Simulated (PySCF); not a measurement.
Gas-phase reaction: 3 CH3OCH3 + C6H6 = 3 C4H8 (isobutene) + 3 O

Computed with PySCF (xtb for GFN2) and rigid-rotor harmonic-oscillator thermochemistry at 1 bar. 'Table' is the NASA 1993 thermochemical table (part measured, part estimated). † marks an energy on the PBE0/def2-TZVP geometry and frequencies; other levels use their own. MP2 freezes the core. 6-31G* has spherical d functions here. Open shells (unrestricted): O (multiplicity 3, electronic degeneracy 9); the rest are closed-shell singlets. GFN2 has no spin-polarisation term. Spin-orbit splitting is ignored; it lowers the true energy and changes the entropy of O. MP2 isn't extrapolated to the basis-set limit; its ΔH°(298 K) is 1141.1 kJ in def2-SVP and 1226.0 kJ in def2-TZVPP. The harmonic model lacks anharmonicity and excited electronic states, which grow with temperature; levels with a mode under 35 cm⁻¹ are left out. Internal rotation in CH3OCH3, C4H8 (isobutene) is treated as a harmonic vibration of one conformer, which makes the entropy rough.

```csv
level,"ΔH°(298 K), kJ",minus table,"ΔG°(1600 K), kJ"
table,1165.7,-,655.3
GFN2-xTB,2352.1,1186.4,1816.8
HF/6-31G*,523.8,-641.9,2.8
M06-2X/def2-TZVP†,1202.5,36.8,683.7
MP2/def2-SVP†,1141.1,-24.6,622.3
r2SCAN/def2-TZVP†,1185.9,20.2,667.2
ωB97M-V/def2-TZVP†,1174.5,8.8,655.8
ωB97X-V/def2-TZVP†,1180.0,14.3,661.2
```
